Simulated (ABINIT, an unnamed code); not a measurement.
Planning a run of ABINIT 10.8.3 on BaIBr (Pnma). The input:

```
acell 3*1.0 Angstrom
rprim 
  8.814460390000 0.000000000000 0.000000000000
  0.000000000000 5.124291030000 0.000000000000
  0.000000000000 0.000000000000 10.191678390000
ntypat 3
znucl 56 53 35
natom 12
typat 1 1 1 1 2 2 2 2 3 3 3 3
xred 
  0.728824540000 0.250000000000 0.375137030000
  0.271175460000 0.750000000000 0.624862970000
  0.771175460000 0.750000000000 0.875137030000
  0.228824540000 0.250000000000 0.124862970000
  0.471610560000 0.250000000000 0.831776550000
  0.528389440000 0.750000000000 0.168223450000
  0.028389440000 0.750000000000 0.331776550000
  0.971610560000 0.250000000000 0.668223450000
  0.856471900000 0.250000000000 0.066685850000
  0.143528100000 0.750000000000 0.933314150000
  0.643528100000 0.750000000000 0.566685850000
  0.356471900000 0.250000000000 0.433314150000
pp_dirpath "pseudos"
pseudos "Ba.upf, I.upf, Br.upf"
ecut 31
ngkpt 2 2 1
nshiftk 1
shiftk 0 0 0
kptopt 1
chksymbreak 0
istwfk *1
occopt 1
irdwfk 1
optdriver 4
nband 199
gwcalctyp 0
ecutsigx 31
symsigma 1
nkptgw 1
kptgw 
  0.0000000000 0.0000000000 0.0000000000
bdgw 
  47 50
ecuteps 3.6
irdscr 1
ppmodel 1
indata_prefix "in"
outdata_prefix "out"
tmpdata_prefix "tmp"
```

```sh
OMP_NUM_THREADS=1 mpirun -n 8 abinit run.abi > log
```

**Question.** Estimate wall time and host memory on 8 MPI ranks of Arm Neoverse N1, shared host.

It took 43 s; on shared hardware allow 22 s to 86 s. Peak host memory was 5.5 GiB.

[Paths, hosts, dates, memory and timing lines, banners, echoed tables and standing remarks are left out of the program output.]

[Logs are printed without paths, hosts, clocks, repeated set-up lines and the standing remarks that a program may print on its own settings, such as how far it seeks lower states.]

[Runs of the session that timed out or met a known fault of the program may be left out.]

[Hosts, paths, dates, database ids (printed as entryN), source tags and the programs' standing remarks are cut or masked in the printed files.]

[G0W0 gaps are taken among the corrected bands and points alone; a level outside them can change the order at an edge.]

[Where the unnamed code stands beside ABINIT at settings called matched, ABINIT's density can come from a denser mesh and the files from another edition; pairs whose starting gaps differed by over 0.03 eV were left out, so agreement reads better than it is.]
